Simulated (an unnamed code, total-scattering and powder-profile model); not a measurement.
# What differs between two samples of GeCBr?

Space group Pmmn (no. 59, origin choice 1), a = 3.3880 Å, b = 3.8636 Å, c = 9.0041 Å.

```csv
site,atom,x,y,z
2a,Br,0,0,0.6752
2b,Ge,1/2,0,0.8927
2a,C,0,0,0.0353
```

The structure is made up (other elements in a known structure type) and was relaxed with DFT (r2SCAN) in that symmetry; it need not be stable.

Simulated profile: kinematic lines, pseudo-Voigt shape with a Gaussian part from the instrument and a Lorentzian part 0.9λ/(D cos θ) + 4ε tan θ from the sample; no absorption or asymmetry.

Set-up: Cu Kα1+Kα2 X-rays, λ = 1.5406 Å (Kα1); 10° to 65° in steps of 0.02°; instrument width H² = U tan²θ + V tan θ + W with U = 0.0145, V = -0.00285, W = 0.012 deg²; strongest peak 30000 counts, Poisson noise, background 2 % of it at low angle.

Reference scan (large, strain-free, randomly oriented crystallites), peaks as picked:

```csv
2θ (°),height,FWHM (°)
19.710,3.0,0.132
25.076,100.0,0.136
28.134,2.9,0.142
29.760,7.3,0.142
33.077,64.8,0.155
35.211,0.7,0.177
36.644,32.8,0.163
37.938,4.7,0.168
40.107,16.1,0.192
40.668,9.8,0.177
46.733,35.1,0.199
47.000,13.5,0.065
48.133,0.8,0.200
48.535,1.3,0.214
50.653,6.0,0.209
54.100,8.1,0.144
54.252,4.5,0.059
55.661,0.6,0.214
56.319,3.5,0.140
57.947,1.0,0.155
58.664,18.0,0.137
58.820,9.3,0.046
60.507,10.9,0.139
60.666,5.6,0.055
```

Second sample, same set-up:

```csv
2θ (°),height,FWHM (°)
19.673,3.0,0.130
25.026,100.0,0.136
28.084,2.8,0.153
29.707,7.3,0.143
33.026,64.6,0.155
35.162,0.7,0.175
36.594,32.8,0.163
37.888,4.7,0.171
40.057,16.4,0.189
40.620,9.8,0.175
46.682,35.2,0.198
46.951,13.4,0.069
48.084,0.9,0.128
48.490,1.2,0.221
50.602,6.0,0.205
54.051,7.9,0.158
54.198,4.6,0.058
56.269,3.4,0.143
57.901,1.1,0.268
58.613,17.9,0.138
58.774,9.1,0.046
60.458,11.0,0.138
60.618,5.7,0.056
62.895,0.9,0.110
```

Picked widths are read at half the prominence, so those of peaks with close neighbours or at the end of the range are artefacts.

With this source every line has a Kα2 partner of half the height 0.285° tan θ higher; where the pair is resolved both are picked and the widths read narrow. Widths of the Kα1 components of isolated lines, as a doublet fit would give them without noise (reference, second sample): 002 0.109° and 0.109°, 011 0.110° and 0.110°, 101 0.110° and 0.110°, 003 0.111° and 0.111°, 102 0.112° and 0.112°, 111 0.113° and 0.113°, 013 0.113° and 0.113°, 112 0.114° and 0.114°, 005 0.118° and 0.118°, 122 0.122° and 0.122°, 211 0.124° and 0.124°.

**Question.** What is different about the second sample, and by how much?

Widths and heights agree; positions don't:

| hkl | 2θ ref (°) | shift (°) | shift / cos θ |
| --- | --- | --- | --- |
| 002 | 19.710 | -0.038 | -0.038 |
| 011 | 25.076 | -0.050 | -0.052 |
| 101 | 28.134 | -0.050 | -0.052 |
| 003 | 29.760 | -0.053 | -0.055 |
| 102 | 33.077 | -0.051 | -0.053 |
| 111 | 36.644 | -0.050 | -0.053 |
| 013 | 37.938 | -0.051 | -0.054 |
| 112 | 40.668 | -0.048 | -0.051 |
| 005 | 50.653 | -0.051 | -0.056 |
| 122 | 58.664 | -0.051 | -0.058 |
| 211 | 60.507 | -0.050 | -0.058 |

A zero error is the same at all angles, a displaced sample goes as −2s cos θ/R and a changed cell grows as tan θ.

The simulation used zero shift -0.05°.

Measured cost: 57 s on 4 threads of Arm Neoverse V2, shared host (unnamed code, cell relaxation, r2SCAN, GeCBr, 6 atoms, k-mesh 8×6×4, cutoff 500 eV).

[Logs are printed without paths, hosts, clocks, repeated set-up lines and the standing remarks that a program may print on its own settings, such as how far it seeks lower states.]

[A formula made up here can match a known compound.]
